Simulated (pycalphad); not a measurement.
Source of the numbers: pycalphad with the COST 507 light-alloy database (1999); pressure 1 atm. The data set is of 1999 and partly superseded. Amounts are mole fractions of atoms.

Question: Compare equilibrium and Scheil-Gulliver solidification of Al-34.5Sn-4.506Zn (wt.%).

Answer: Both start at the liquidus, 877 K. In full equilibrium the last liquid goes at 484 K (range 393 K), and at 475 K the alloy holds FCC_A1 + BCT_A5. With no diffusion in the solid (Scheil-Gulliver, steps of 2 K) the liquid lasts to an invariant point at 471 K (range 406 K), where the last 0.11 of it freezes; the solid then holds FCC_A1 0.87, BCT_A5 0.11, HCP_ZN 0.01.

```
last step ahead of the change, T (K)  liquid left there  liquid composition there (wt.%)   solids forming below it
------------------------------------  -----------------  -------------------------------  ------------------------
877                                                1.00                  34.5 Sn, 4.5 Zn                    FCC_A1
474                                                0.13                  92.7 Sn, 7.0 Zn           BCT_A5 + FCC_A1
471                                                0.11                  91.8 Sn, 7.9 Zn  BCT_A5 + FCC_A1 + HCP_ZN
```
Solids once formed stay as they are in this model, so peritectic reactions do not proceed; the changes are located to one step.

FCC_A1 is fcc; HCP_ZN is hcp (Zn); BCT_A5 is bct (Sn).
